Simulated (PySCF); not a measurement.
Be(H)(NMe2) (C₂H₇BeN), SMILES [BeH][N](C)C.

The structure is a stationary point at B3LYP-D3(BJ)/def2-SVP.

These are M06-2X/def2-TZVPD in PySCF values and carry that method's errors.

Symmetry labels are those of the subgroup C2v that the program uses (full group C2v).

Computed valence orbital energies around the gap with their symmetry:
```json
[
 {"orbital": "HOMO−7", "symmetry": "A1", "energy (eV)": "-14.75"},
 {"orbital": "HOMO−6", "symmetry": "B2", "energy (eV)": "-14.09"},
 {"orbital": "HOMO−5", "symmetry": "B1", "energy (eV)": "-13.83"},
 {"orbital": "HOMO−4", "symmetry": "A2", "energy (eV)": "-12.25"},
 {"orbital": "HOMO−3", "symmetry": "B1", "energy (eV)": "-11.67"},
 {"orbital": "HOMO−2", "symmetry": "A1", "energy (eV)": "-10.97"},
 {"orbital": "HOMO−1", "symmetry": "A1", "energy (eV)": "-10.13"},
 {"orbital": "HOMO", "symmetry": "B2", "energy (eV)": "-7.65"},
 {"orbital": "LUMO", "symmetry": "B1", "energy (eV)": "0.05"},
 {"orbital": "LUMO+1", "symmetry": "A1", "energy (eV)": "0.28"},
 {"orbital": "LUMO+2", "symmetry": "B2", "energy (eV)": "0.36"},
 {"orbital": "LUMO+3", "symmetry": "A1", "energy (eV)": "0.86"}
]
```
